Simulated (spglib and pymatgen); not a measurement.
Li₂MnCl₄: a form to analyse

Space group Imma (No. 74); a = 7.356 Å, b = 7.452 Å, c = 10.368 Å, α = β = γ = 90.00°

| atom | site | symmetry | x | y | z |
|---|---|---|---|---|---|
| Li | 4e | mm2 | 0.0000 | 0.2500 | 0.1360 |
| Li | 4d | .2/m. | 0.2500 | 0.2500 | 0.7500 |
| Mn | 4b | 2/m.. | 0.0000 | 0.0000 | 0.5000 |
| Cl | 8i | .m. | 0.2386 | 0.2500 | 0.5025 |
| Cl | 8h | m.. | 0.0000 | 0.0144 | 0.7402 |

List the spots of the zero-order Laue zone for the beam along [101].

one of each Friedel pair, out to 0.67 1/Å (kinematic intensities, thin crystal, no double diffraction; above 0.5 % of the strongest):

```json
[
 {"hkl": "1 0 -1", "g (1/Å)": "0.167", "d (Å)": "5.999", "I (%)": "23"},
 {"hkl": "020", "g (1/Å)": "0.268", "d (Å)": "3.726", "I (%)": "2.7"},
 {"hkl": "1 2 -1", "g (1/Å)": "0.316", "d (Å)": "3.165", "I (%)": "16"},
 {"hkl": "1 -2 -1", "g (1/Å)": "0.316", "d (Å)": "3.165", "I (%)": "16"},
 {"hkl": "2 0 -2", "g (1/Å)": "0.333", "d (Å)": "3.000", "I (%)": "47"},
 {"hkl": "2 2 -2", "g (1/Å)": "0.428", "d (Å)": "2.337", "I (%)": "5.4"},
 {"hkl": "2 -2 -2", "g (1/Å)": "0.428", "d (Å)": "2.337", "I (%)": "5.4"},
 {"hkl": "3 0 -3", "g (1/Å)": "0.500", "d (Å)": "2.000", "I (%)": "1.3"},
 {"hkl": "040", "g (1/Å)": "0.537", "d (Å)": "1.863", "I (%)": "100"},
 {"hkl": "1 4 -1", "g (1/Å)": "0.562", "d (Å)": "1.779", "I (%)": "5.4"},
 {"hkl": "1 -4 -1", "g (1/Å)": "0.562", "d (Å)": "1.779", "I (%)": "5.4"},
 {"hkl": "3 2 -3", "g (1/Å)": "0.568", "d (Å)": "1.762", "I (%)": "3.6"},
 {"hkl": "3 -2 -3", "g (1/Å)": "0.568", "d (Å)": "1.762", "I (%)": "3.6"},
 {"hkl": "2 4 -2", "g (1/Å)": "0.632", "d (Å)": "1.583", "I (%)": "13"},
 {"hkl": "2 -4 -2", "g (1/Å)": "0.632", "d (Å)": "1.583", "I (%)": "13"},
 {"hkl": "4 0 -4", "g (1/Å)": "0.667", "d (Å)": "1.500", "I (%)": "51"}
]
```

The structure is the DFT-relaxed one (GGA, GGA+U or r2SCAN) of Materials Project entry mp-34148. Worked out with spglib and pymatgen to 0.01 Å.
